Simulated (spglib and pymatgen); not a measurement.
```cif
data_Ba6Bi8Li8
_chemical_formula_sum 'Ba6 Li8 Bi8'
_space_group_name_H-M_alt 'Immm'
_space_group_IT_number 71
_space_group_name_Hall '-I 2 2'
_cell_length_a 5.13533
_cell_length_b 7.85191
_cell_length_c 16.86998
_cell_angle_alpha 90.000
_cell_angle_beta 90.000
_cell_angle_gamma 90.000
loop_
_space_group_symop_operation_xyz
  'x, y, z'
  '-x, -y, -z'
  '-x, -y, z'
  'x, y, -z'
  'x, -y, -z'
  '-x, y, z'
  '-x, y, -z'
  'x, -y, z'
  'x+1/2, y+1/2, z+1/2'
  '-x+1/2, -y+1/2, -z+1/2'
  '-x+1/2, -y+1/2, z+1/2'
  'x+1/2, y+1/2, -z+1/2'
  'x+1/2, -y+1/2, -z+1/2'
  '-x+1/2, y+1/2, z+1/2'
  '-x+1/2, y+1/2, -z+1/2'
  'x+1/2, -y+1/2, z+1/2'
loop_
_atom_site_label
_atom_site_type_symbol
_atom_site_symmetry_multiplicity
_atom_site_Wyckoff_symbol
_atom_site_fract_x
_atom_site_fract_y
_atom_site_fract_z
_atom_site_occupancy
Ba1 Ba 4 j 0.00000 0.50000 0.13126 1
Ba2 Ba 2 a 0.00000 0.00000 0.00000 1
Li1 Li 8 l 0.00000 0.30699 0.32516 1
Bi1 Bi 4 i 0.00000 0.00000 0.21369 1
Bi2 Bi 4 h 0.00000 0.19247 0.50000 1
```

Q: What layers does a cut along (110) meet, and what is the surface unit cell?

A: Surface mesh 9.382 Å × 9.652 Å, angle 119.1°, area 79.14 Å². The stacking repeats (up to a lateral shift) every 4.298 Å. Layers (atoms within 0.1 Å grouped), per mesh:

| layer | height (Å) | atoms | gap to next (Å) |
|---|---|---|---|
| 1 | 0.00 | Li2 | 0.49 |
| 2 | 0.49 | Bi | 0.83 |
| 3 | 1.32 | Ba Bi2 | 0.83 |
| 4 | 2.15 | Bi | 0.49 |
| 5 | 2.64 | Li2 | 0.83 |
| 6 | 3.47 | Ba2 | 0.83 |

Coordinates from mp-1095231 of the Materials Project (computed, not measured). Analysis: spglib and pymatgen, 0.01 Å.
